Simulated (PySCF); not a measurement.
Gas-phase reaction: AlCl + 2 CH3Cl → Al(CH3)2Cl + Cl2

Energies from PySCF, thermal terms from the rigid-rotor harmonic-oscillator model, ideal gas at 1 bar. † marks an energy on the PBE0/def2-TZVP geometry and frequencies; other levels use their own. MP2 freezes the core. All species are closed-shell singlets. Al(CH3)2Cl: computed as isolated molecules; such fragments, hydroxides, amides, oligomers or adducts are transient or little studied in the gas. MP2 isn't extrapolated to the basis-set limit.

MP2/def2-TZVPP† gives ΔH°(298 K) = -35 kJ.

What do PBE0/def2-TZVP, r2SCAN/def2-TZVP†, ωB97X-V/def2-TZVP† give?

PBE0/def2-TZVP: -34 kJ; r2SCAN/def2-TZVP†: -54 kJ; ωB97X-V/def2-TZVP†: -40 kJ. For scale, ΔH°(298 K) is -35 kJ at this level, -31 kJ at ωB97M-V/def2-TZVP†, and runs from -58 to 40 kJ over the 19 levels computed.
